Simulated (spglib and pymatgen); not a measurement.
Simulated powder pattern, Co Kα, λ = 1.79026 Å (kinematic, ideal powder, no thermal factors, no anomalous dispersion; the 14 strongest lines at most, above 1 %, up to 2θ = 90°):

| 2θ (°) | I/Imax (%) |
|---|---|
| 21.87 | 25 |
| 22.65 | 18 |
| 24.17 | 28 |
| 28.98 | 12 |
| 31.67 | 31 |
| 34.19 | 100 |
| 35.29 | 53 |
| 40.99 | 44 |
| 43.02 | 28 |
| 54.03 | 11 |
| 55.65 | 19 |
| 64.34 | 16 |
| 65.67 | 23 |
| 80.11 | 11 |

### Question
To which candidate does the pattern belong?
(A) LiInGeO4, Pnma (No. 62), a = 10.8904 Å, b = 6.1745 Å, c = 5.0688 Å, α = β = γ = 90.00°
(B) LiCr(MoO4)2, P-1 (No. 2), a = 6.8256 Å, b = 7.2375 Å, c = 7.5280 Å, α = 91.45°, β = 110.33°, γ = 104.89°
(C) LiScGeO4, Pnma (No. 62), a = 10.7711 Å, b = 6.0571 Å, c = 5.0241 Å, α = β = γ = 90.00°
(D) LiCr(GeO3)2, C2/c (No. 15), a = 10.1258 Å, b = 8.5521 Å, c = 5.4853 Å, α = γ = 90.00°, β = 111.21°

### Answer
D, LiCr(GeO3)2, C2/c (No. 15), a = 10.1258 Å, b = 8.5521 Å, c = 5.4853 Å, α = γ = 90.00°, β = 111.21°

Other candidates: LiCr(MoO4)2, DFT-relaxed, Materials Project mp-1191696; LiScGeO4, DFT-relaxed, Materials Project mp-504948; LiInGeO4, DFT-relaxed, Materials Project mp-17854.

Structure: Materials Project mp-1105411, relaxed with DFT. (spglib and pymatgen; tolerance 0.01 Å.)
